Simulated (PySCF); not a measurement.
NaH, SMILES [NaH]. Geometry optimised at B3LYP-D3(BJ)/def2-TZVPD.

Q: Give the equilibrium geometry at B3LYP-D3(BJ)/def2-TZVPD (PySCF confirms it by a frequency run) as bond lengths and angles, and its point group. (An estimate is asked for; the answer gives what the named calculation found.)

A: point group C∞v.
Atoms: Na1 H2. Bonds (Å): Na1–H2 1.873.
Charge 0, spin multiplicity 1.
